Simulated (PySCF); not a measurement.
Gas-phase reaction: H₂SiO + 4 H ⇌ SiH₄ + H₂O

Energies from PySCF, thermal terms from the rigid-rotor harmonic-oscillator model, ideal gas at 1 bar. † marks an energy on the PBE0/def2-TZVP geometry and frequencies; other levels use their own. CCSD(T) freezes the core. 6-31G* has spherical d functions here. Open shells (unrestricted): H (multiplicity 2); the rest are closed-shell singlets. H₂SiO: computed as isolated molecules; such fragments, hydroxides, amides, oligomers or adducts are transient or little studied in the gas. CCSD(T) isn't extrapolated to the basis-set limit; its ΔH°(298 K) is -954.3 kJ in def2-SVP and -977.4 kJ in def2-TZVPP. The harmonic model lacks anharmonicity and excited electronic states, which grow with temperature; levels with a mode under 35 cm⁻¹ are left out. Warning, large T1 diagnostic: H₂SiO (CCSD(T)/def2-SVP†).

| level | ΔE electronic, kJ | ΔH°(298 K), kJ | ΔS°(298 K), J/K | ΔG°(800 K), kJ |
|---|---|---|---|---|
| BLYP/def2-TZVP† | -1016 | -942 | -300 | -688 |
| CCSD(T)/def2-SVP† | -1029 | -954 | -300 | -701 |
| HF/6-31G* | -861 | -782 | -300 | -528 |
| M06-2X/def2-TZVP† | -1039 | -964 | -300 | -711 |
| r2SCAN/def2-TZVP† | -1030 | -955 | -300 | -702 |
| ωB97M-V/def2-TZVP† | -1045 | -970 | -300 | -717 |
| ωB97X-V/def2-TZVP† | -1047 | -973 | -300 | -719 |
ΔH° is lowest at ωB97X-V/def2-TZVP† and highest at HF/6-31G*. No reference value is set beside these.
